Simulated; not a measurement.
Consider the energy of the reaction as written. Reaction: 1/3 cell B + 2/3 cell C → cell A. The sign is products less reactants.

Cell A: a slab of TaN (rock salt, Fm-3m) cut along (100), 21 atoms, square cell of 4.42 Å (19.5 Å²), symmetry P4mm within 0.02 Å, 10.3 Å thick under 16 Å of vacuum, in-plane vectors held at the crystal's; planes from bottom to top: Ta2N2 × 5 | N, its two faces unlike (dipole correction applied); added, foreign or displaced atoms, above the top plane: N bound to 1 N at 1.44 Å; partly filled levels (a metallic host or states in the gap) with PBE; spin state with PBE: no moments, k-point mesh 7×7×1.
```xyz
21
Lattice="4.4172 0.0000 0.0000 0.0000 4.4172 0.0000 0.0000 0.0000 25.9363" Properties=species:S:1:pos:R:3 pbc="T T T"
N      0.0000     2.2086     7.7281
Ta     0.0000     0.0000     8.1393
Ta     2.2086     2.2086     8.1393
N      2.2086     0.0000     7.7876
Ta     0.0000     2.2086    10.0356
N      0.0000     0.0000    10.2733
Ta     2.2086     0.0000    10.1370
N      2.2086     2.2086    10.2733
N      0.0000     2.2086    12.2012
Ta     0.0000     0.0000    12.5229
Ta     2.2086     2.2086    12.5229
N      2.2086     0.0000    12.4140
Ta     0.0000     2.2086    14.3728
N      0.0000     0.0000    14.7686
Ta     2.2086     0.0000    14.7856
N      2.2086     2.2086    14.7686
N      0.0000     2.2086    16.5442
Ta     0.0000     0.0000    16.8877
Ta     2.2086     2.2086    16.8877
N      2.2086     0.0000    17.1046
N      0.0000     2.2086    17.9869
```

Cell B: a slab of TaN (rock salt, Fm-3m) cut along (100), 41 atoms, square cell of 6.25 Å (39.0 Å²), symmetry P4mm within 0.02 Å, 10.5 Å thick under 15 Å of vacuum, in-plane vectors held at the crystal's; planes from bottom to top: Ta4N4 × 5 | N, its two faces unlike (dipole correction applied); added, foreign or displaced atoms, above the top plane and below the bottom plane: N bound to 5 Ta at 2.18–2.59 Å; N bound to 1 N at 1.43 Å; partly filled levels (a metallic host or states in the gap) with PBE; spin state with PBE: no moments, k-point mesh 4×4×1.
```yaml
crystal:
  lattice:
    - [6.24692, 0.00000, 0.00000]
    - [0.00000, 6.24692, 0.00000]
    - [0.00000, 0.00000, 25.93628]
  atoms:
    - { symbol: Ta, position: [0.01607, 0.01607, 0.31176] }
    - { symbol: Ta, position: [0.01607, 0.48393, 0.31176] }
    - { symbol: N, position: [0.25000, 0.25000, 0.28527] }
    - { symbol: N, position: [0.25000, 0.75000, 0.30057] }
    - { symbol: Ta, position: [0.48393, 0.01607, 0.31176] }
    - { symbol: Ta, position: [0.48393, 0.48393, 0.31176] }
    - { symbol: N, position: [0.75000, 0.25000, 0.30057] }
    - { symbol: N, position: [0.75000, 0.75000, 0.31035] }
    - { symbol: N, position: [0.99884, 0.99884, 0.39580] }
    - { symbol: Ta, position: [0.25000, 0.25000, 0.38530] }
    - { symbol: N, position: [0.99884, 0.50116, 0.39580] }
    - { symbol: Ta, position: [0.25000, 0.75000, 0.38954] }
    - { symbol: N, position: [0.50116, 0.99884, 0.39580] }
    - { symbol: Ta, position: [0.75000, 0.25000, 0.38954] }
    - { symbol: N, position: [0.50116, 0.50116, 0.39580] }
    - { symbol: Ta, position: [0.75000, 0.75000, 0.38956] }
    - { symbol: Ta, position: [0.00814, 0.00814, 0.48271] }
    - { symbol: Ta, position: [0.00814, 0.49186, 0.48271] }
    - { symbol: N, position: [0.25000, 0.25000, 0.46697] }
    - { symbol: N, position: [0.25000, 0.75000, 0.47659] }
    - { symbol: Ta, position: [0.49186, 0.00814, 0.48271] }
    - { symbol: Ta, position: [0.49186, 0.49186, 0.48271] }
    - { symbol: N, position: [0.75000, 0.25000, 0.47659] }
    - { symbol: N, position: [0.75000, 0.75000, 0.48480] }
    - { symbol: N, position: [0.00309, 0.00309, 0.56781] }
    - { symbol: Ta, position: [0.25000, 0.25000, 0.55332] }
    - { symbol: N, position: [0.00309, 0.49691, 0.56781] }
    - { symbol: Ta, position: [0.25000, 0.75000, 0.56576] }
    - { symbol: N, position: [0.49691, 0.00309, 0.56781] }
    - { symbol: Ta, position: [0.75000, 0.25000, 0.56576] }
    - { symbol: N, position: [0.49691, 0.49691, 0.56781] }
    - { symbol: Ta, position: [0.75000, 0.75000, 0.57022] }
    - { symbol: Ta, position: [0.99078, 0.99078, 0.64769] }
    - { symbol: Ta, position: [0.99078, 0.50922, 0.64769] }
    - { symbol: N, position: [0.25000, 0.25000, 0.63668] }
    - { symbol: N, position: [0.25000, 0.75000, 0.65569] }
    - { symbol: Ta, position: [0.50922, 0.99078, 0.64769] }
    - { symbol: Ta, position: [0.50922, 0.50922, 0.64769] }
    - { symbol: N, position: [0.75000, 0.25000, 0.65569] }
    - { symbol: N, position: [0.75000, 0.75000, 0.66814] }
    - { symbol: N, position: [0.25000, 0.25000, 0.69196] }
```

Cell C: a slab of TaN (rock salt, Fm-3m) cut along (100), 11 atoms, square cell of 3.12 Å (9.8 Å²), symmetry P4mm within 0.02 Å, 10.5 Å thick under 15 Å of vacuum, in-plane vectors held at the crystal's; planes from bottom to top: TaN × 3 | Ta | N × 2 | Ta | N, its two faces unlike (dipole correction applied); added, foreign or displaced atoms, above the top plane: N bound to 1 N at 1.47 Å; partly filled levels (a metallic host or states in the gap) with PBE; spin state with PBE: no moments, k-point mesh 10×10×1.
```
CELL_PARAMETERS angstrom
      3.12346     0.00000     0.00000
      0.00000     3.12346     0.00000
      0.00000     0.00000    25.93628
ATOMIC_POSITIONS crystal
  Ta 0.00000 0.00000 0.31148
  N  0.50000 0.50000 0.29590
  N  0.00000 0.00000 0.39479
  Ta 0.50000 0.50000 0.38629
  Ta 0.00000 0.00000 0.48137
  N  0.50000 0.50000 0.47086
  N  0.00000 0.00000 0.57652
  Ta 0.50000 0.50000 0.55710
  Ta 0.00000 0.00000 0.66334
  N  0.50000 0.50000 0.64245
  N  0.50000 0.50000 0.69905
```

Plane-wave PAW calculations with the program, its default PAW set, cutoff 420 eV, 500 eV for r2SCAN. The structures are at rest with PBE, within the held lattices; other levels are single points on them. Neutral cells; Fermi-Dirac smearing of at most 0.05 eV in the solids, energies taken to zero width. The lattices are those relaxed with PBE, so at other levels the solids can be strained, which adds to the spread. Larger cells are relaxed from a start prepared with the learned potential CHGNet, on a coarser mesh till forces fall under 0.03 eV/Å, which some starts already meet. A dispersion term (D3(BJ), or D4 for r2SCAN) was computed beside these levels and is taken off wherever the name lacks it. Static lattices, no vibrational contributions. No structure search was made; lower ones may exist. Spin-orbit coupling is left out. No correction for cell size. The cells' k-point meshes differ in density, so the last digit is unsettled. Cell A has symmetry P4mm within 0.02 Å and got no random move, so less symmetric positions, which may lie lower, weren't tried. Cell B has symmetry P4mm within 0.02 Å and got no random move, so less symmetric positions, which may lie lower, weren't tried. Cell C has symmetry P4mm within 0.02 Å and got no random move, so less symmetric positions, which may lie lower, weren't tried.

Levels: PBE, LDA, PBEsol, RPBE, r2SCAN, r2SCAN+D4.

Task: At which levels does the right-hand side lie lower?

Result: uphill: PBE (0.15), RPBE (0.20), r2SCAN (0.23), r2SCAN+D4 (0.21); too close to call: LDA (-0.02), PBEsol (0.04) (values in eV; within 0.10 eV of zero counts as too close to call). The levels shown span 0.25 eV, from LDA (-0.02) to r2SCAN (0.23).
